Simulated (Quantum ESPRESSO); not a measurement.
**CaS (changed cell): field gradients at the nuclei**

```
CaS
1.0
    0.00000     2.83811     2.88090
    2.83811     0.00000     2.88090
    2.83811     2.83811     0.00000
Ca S
1 1
Direct
  0.00000   0.00000   0.00000
  0.50000   0.50000   0.50000
```
The cell was made here from a computed Materials Project entry: strained by +1 % along the cube axis and by -0.5 % across it, atoms relaxed (PBE without dispersion, pw.x of a modified build of Quantum ESPRESSO, symmetry kept). The parent is CaS in Fm-3m; whether this form has been observed was not checked. Stability against distortions was not tested.

Convention: |Vzz| is the largest principal value, η_Q = (Vxx − Vyy)/Vzz, |C_Q| = |eQVzz/h|. Cores are frozen. Against all-electron runs on small test molecules, this scheme's |Vzz| missed by −3 % on S. Ca had no test against all-electron runs.

Quadrupole moments taken as inputs (sizes, barn, from the tables of PySCF and pymatgen): ⁴³Ca 0.0408, ³³S 0.0678.

Q: What do the calculations give at each independent site (field gradients by a PBE PAW density (pw.x of Quantum ESPRESSO, JTH datasets) with the all-electron reconstruction of Petrilli and co-workers, 20 Ha, k-mesh 7×7×7 through Γ)?

A: 
```json
[
 {"site": "Ca (atom 1)", "site symmetry": "4/mmm", "Vzz (a.u.)": "0.056", "η_Q": "0.00", "∣C_Q∣ (MHz)": "0.54 (⁴³Ca)"},
 {"site": "S (atom 2)", "site symmetry": "4/mmm", "Vzz (a.u.)": "0.043", "η_Q": "0.00", "∣C_Q∣ (MHz)": "0.69 (³³S)"}
]
```
